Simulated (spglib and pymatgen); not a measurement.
**CoIr in P-6m2**

Space group P-6m2 (No. 187); a = 2.6746 Å, b = 2.6746 Å, c = 4.1025 Å, α = 90.00°, β = 90.00°, γ = 120.00°

| atom | site | symmetry | x | y | z |
|---|---|---|---|---|---|
| Co | 1a | -6m2 | 0.0000 | 0.0000 | 0.0000 |
| Ir | 1f | -6m2 | 0.6667 | 0.3333 | 0.5000 |

Task: Decompose the zone-centre vibrations into irreducible representations and say which are IR or Raman active.

Result: Point group -6m2, 2 atoms in the primitive cell, 6 modes. Γ = 2E' + 2A2''. Acoustic: E' + A2''. IR active: E' + A2''. Raman active: E'. Silent: none. (Labels as in phonopy's character tables, standard setting.)

The structure is the DFT-relaxed one (GGA, GGA+U or r2SCAN) of Materials Project entry mp-1226007. (spglib and pymatgen; tolerance 0.01 Å.)
